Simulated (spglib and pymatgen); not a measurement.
## HfSn₂: a form to analyse

```
HfSn2
1.0
    5.49879     0.00000     0.00000
   -2.74940     4.76209     0.00000
    0.00000     0.00000     7.64252
Hf Sn
3 6
Direct
  0.50000   0.50000   0.33333
  0.00000   0.50000   0.66667
  0.50000   0.00000   0.00000
  0.16752   0.83248   0.33333
  0.33504   0.16752   0.66667
  0.16752   0.33504   0.00000
  0.83248   0.16752   0.33333
  0.66496   0.83248   0.66667
  0.83248   0.66496   0.00000
```

**Question.** Compute the reciprocal basis b1, b2, b3 (a_i·b_j = 2π δ_ij).

**Answer.** rows in 1/Å:
```
1.1426  0.6597  0.0000
0.0000  1.3194  0.0000
0.0000  0.0000  0.8221
```

Zone volume 1.239 Å⁻³.

**Question.** How many irreducible k-points remain of a Γ-centred 12×12×6 mesh, with time reversal?

**Answer.** 76 of 864.

Structure: Materials Project mp-1079810, relaxed with DFT. Analysis: spglib and pymatgen, 0.01 Å.
